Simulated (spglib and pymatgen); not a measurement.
## Ca3(SiP2)2 in P2₁/c

Space group P2₁/c (No. 14); a = 7.096 Å, b = 17.264 Å, c = 6.934 Å, α = γ = 90.00°, β = 111.82°

```tsv
atom	site	symmetry	x	y	z
Ca	4e	1	0.2161	0.1838	0.0121
Ca	4e	1	0.2563	0.4376	0.0121
Ca	4e	1	0.2613	0.9418	0.0046
Si	4e	1	0.6838	0.2584	0.0856
Si	4e	1	0.2121	0.6284	0.0283
P	4e	1	0.5013	0.3005	0.2768
P	4e	1	0.0463	0.6860	0.2212
P	4e	1	0.5076	0.0684	0.2613
P	4e	1	0.0107	0.9384	0.2567
```

### Question
Expand the sites to the full conventional cell.

### Answer
36 atoms, in fractional coordinates:

```csv
atom,x,y,z
Ca,0.2161,0.1838,0.0121
Ca,0.2161,0.3162,0.5121
Ca,0.7839,0.6838,0.4879
Ca,0.7839,0.8162,0.9879
Ca,0.2563,0.0624,0.5121
Ca,0.2563,0.4376,0.0121
Ca,0.7437,0.5624,0.9879
Ca,0.7437,0.9376,0.4879
Ca,0.2613,0.5582,0.5046
Ca,0.2613,0.9418,0.0046
Ca,0.7387,0.0582,0.9954
Ca,0.7387,0.4418,0.4954
Si,0.3162,0.7416,0.9144
Si,0.3162,0.7584,0.4144
Si,0.6838,0.2416,0.5856
Si,0.6838,0.2584,0.0856
Si,0.2121,0.6284,0.0283
Si,0.2121,0.8716,0.5283
Si,0.7879,0.1284,0.4717
Si,0.7879,0.3716,0.9717
P,0.4987,0.6995,0.7232
P,0.4987,0.8005,0.2232
P,0.5013,0.1995,0.7768
P,0.5013,0.3005,0.2768
P,0.0463,0.6860,0.2212
P,0.0463,0.8140,0.7212
P,0.9537,0.1860,0.2788
P,0.9537,0.3140,0.7788
P,0.4924,0.5684,0.2387
P,0.4924,0.9316,0.7387
P,0.5076,0.0684,0.2613
P,0.5076,0.4316,0.7613
P,0.0107,0.5616,0.7567
P,0.0107,0.9384,0.2567
P,0.9893,0.0616,0.7433
P,0.9893,0.4384,0.2433
```

Coordinates from mp-1194866 of the Materials Project (computed, not measured). Worked out with spglib and pymatgen to 0.01 Å.
